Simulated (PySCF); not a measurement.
Gas-phase reaction: NaAlF4 + 2 Br2 ⇌ NaBr + AlBr3 + 2 F2

Method: PySCF energies (xtb for GFN2) plus ideal-gas RRHO corrections (1 bar). 'Table' is the NASA 1993 thermochemical table (part measured, part estimated). After a fit of one offset per element over all species, the range-separated, M06-2X, PBE0/def2-QZVP and CCSD(T)/def2-TZVPP enthalpies, where run, lie to one side of the table for AlBr3 (-15 kJ/mol): a fault of the table's entry, another state or a shared error of the levels is possible; this was not checked at source. S°(298 K) at PBE0/def2-TZVP differs from the NASA 1993 table for NaAlF4 (+8 J/mol/K); whether the harmonic model or the table's entry is off was not settled. † marks an energy on the PBE0/def2-TZVP geometry and frequencies; other levels use their own. MP2 and CCSD(T) freeze the core. All species are closed-shell singlets. For Na the outer core is correlated in a valence basis, which is rough. Br: all electrons, no relativistic terms. MP2 isn't extrapolated to the basis-set limit; its ΔH°(298 K) is 1196.1 kJ in def2-SVP and 1220.5 kJ in def2-TZVPP. CCSD(T) isn't extrapolated to the basis-set limit; its ΔH°(298 K) is 1160.1 kJ in def2-SVP and 1179.1 kJ in def2-TZVPP. The harmonic model lacks anharmonicity and excited electronic states, which grow with temperature; levels with a mode under 35 cm⁻¹ are left out. Soft modes under 120 cm⁻¹ make the harmonic entropy rough for NaAlF4, AlBr3. The table's entry may be an old estimate for NaAlF4, NaBr, AlBr3 (not checked at source).

```csv
level,"ΔH°(298 K), kJ",minus table,"ΔG°(1600 K), kJ"
table,1224.8,-,978.6
BLYP/def2-TZVP†,1150.2,-74.6,923.7
CCSD(T)/def2-SVP†,1160.1,-64.7,933.5
GFN2-xTB,1162.8,-62.0,945.6
MP2/def2-SVP†,1196.1,-28.7,969.5
PBE/def2-SVP,1106.3,-118.5,877.4
PBE0/def2-QZVP†,1177.7,-47.1,951.2
LDA/def2-TZVP†,1181.5,-43.3,955.0
ωB97M-V/def2-TZVP†,1174.4,-50.4,947.9
```
